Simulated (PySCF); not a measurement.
Gas-phase reaction: GeO + 2 F2O ⇌ GeF4 + 3 O

Energies from PySCF, thermal terms from the rigid-rotor harmonic-oscillator model, ideal gas at 1 bar. † marks an energy on the PBE0/def2-TZVP geometry and frequencies; other levels use their own. 6-31G* has spherical d functions here. Open shells (unrestricted): O (multiplicity 3); the rest are closed-shell singlets. Spin-orbit splitting is ignored; it lowers the true energy and changes the entropy of O. Ge: all electrons, no relativistic terms.

LDA/def2-TZVP† gives ΔH°(298 K) = -43 kJ.

Q: What do PBE/def2-SVP, PBE0/def2-QZVP†, HF/6-31G* give?

A: PBE/def2-SVP: -202 kJ; PBE0/def2-QZVP†: -472 kJ; HF/6-31G*: -1313 kJ. For scale, ΔH°(298 K) is -43 kJ at this level, -455 kJ at ωB97M-V/def2-TZVP†, and runs from -1338 to 968 kJ over the 20 levels computed.
